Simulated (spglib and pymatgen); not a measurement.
An unreduced description of a crystal follows.

```
Lu2Ti2O7
1.0
    3.03368     6.23187    -1.54685
    3.65912    -4.94783     3.54429
    1.70780     1.54764    -6.71717
Lu O Ti
4 14 4
Direct
  0.06106   0.93758   0.97870
  0.56106   0.93758   0.97870
  0.06106   0.43758   0.97870
  0.06106   0.93758   0.47870
  0.22752   0.77112   0.56224
  0.47752   0.10404   0.39516
  0.89460   0.52112   0.39516
  0.22752   0.35404   0.56224
  0.18606   0.81258   0.10370
  0.89460   0.10404   0.39516
  0.22752   0.35404   0.14516
  0.64460   0.35404   0.14516
  0.64460   0.77112   0.56224
  0.64460   0.77112   0.14516
  0.89460   0.52112   0.81224
  0.47752   0.52112   0.81224
  0.47752   0.10404   0.81224
  0.93606   0.06258   0.85370
  0.56106   0.93758   0.47870
  0.56106   0.43758   0.97870
  0.56106   0.43758   0.47870
  0.06106   0.43758   0.47870
```

Question: Find the space group, the conventional cell and the occupied Wyckoff positions.

Answer: Cubic, point group m-3m, Pearson symbol cF88; the primitive cell holds 22 atoms. Sites, in one of the equivalent choices of origin:

Space group Fd-3m, origin choice 1 (No. 227); a = 10.043 Å, b = 10.043 Å, c = 10.043 Å, α = 90.00°, β = 90.00°, γ = 90.00°

| atom | site | symmetry | x | y | z |
|---|---|---|---|---|---|
| Lu | 16d | .-3m | 0.6250 | 0.6250 | 0.6250 |
| Ti | 16c | .-3m | 0.1250 | 0.1250 | 0.1250 |
| O | 8b | -43m | 0.5000 | 0.5000 | 0.5000 |
| O | 48f | 2.mm | 0.0000 | 0.0000 | 0.2085 |

Coordinates from mp-3200 of the Materials Project (computed, not measured). Analysis: spglib and pymatgen, 0.01 Å.
